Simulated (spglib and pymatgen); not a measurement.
Simulated powder pattern, Co Kα, λ = 1.79026 Å (kinematic, ideal powder, no thermal factors, no anomalous dispersion; the 14 strongest lines at most, above 1 %, up to 2θ = 90°):

```tsv
2θ (°)	I/Imax (%)
23.81	56
27.41	46
31.85	63
32.05	100
32.28	22
33.25	70
37.20	61
38.38	35
39.13	25
39.63	17
51.40	17
54.29	19
59.17	20
60.30	16
```

Pick the candidate that matches the pattern.
(A) Sn(SeO3)2, P2₁/c (No. 14), a = 4.7977 Å, b = 8.5889 Å, c = 6.9877 Å, α = γ = 90.00°, β = 110.78°
(B) Ca2Se3O8, P-1 (No. 2), a = 5.5245 Å, b = 8.2397 Å, c = 8.7276 Å, α = 92.61°, β = 96.00°, γ = 97.21°
(C) CaMoO3, Pnma (No. 62), a = 5.6319 Å, b = 7.8073 Å, c = 5.4252 Å, α = β = γ = 90.00°
(D) Ca2SiSe4, Pnma (No. 62), a = 14.2386 Å, b = 8.5633 Å, c = 6.5472 Å, α = β = γ = 90.00°

B, Ca2Se3O8, P-1 (No. 2), a = 5.5245 Å, b = 8.2397 Å, c = 8.7276 Å, α = 92.61°, β = 96.00°, γ = 97.21°

Other candidates: Ca2SiSe4, DFT-relaxed, Materials Project mp-1194183; Sn(SeO3)2, DFT-relaxed, Materials Project mp-555682; CaMoO3, DFT-relaxed, Materials Project mp-19012.

Structure: Materials Project mp-28535, relaxed with DFT. (spglib and pymatgen; tolerance 0.01 Å.)
